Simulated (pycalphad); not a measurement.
All values are pycalphad results on the COST 507 light-alloy database (1999) (1 atm), not direct measurements. The database dates from 1999; later assessments differ in places, in temperatures and in the compounds included. Phase fractions are per mole of atoms.

Alloy Al-49.5Zn (at.%). At 497 °C the liquid holds 57.2 and the fcc solid 22.3 at.% Zn; the final invariant liquid holds 88.3 at.%.

### Question
Use the Scheil equation x_L = x₀ f_L^(k−1) with a constant partition coefficient to estimate the liquid left at the invariant point, and compare with a stepwise Scheil-Gulliver run on the full database.

### Answer
k = 0.39, so f_L = (88.3/49.5)^(1/(k − 1)) ≈ 0.39. The stepwise run (steps of 2 K), in which k changes along the path, leaves 0.29 at 381 °C.
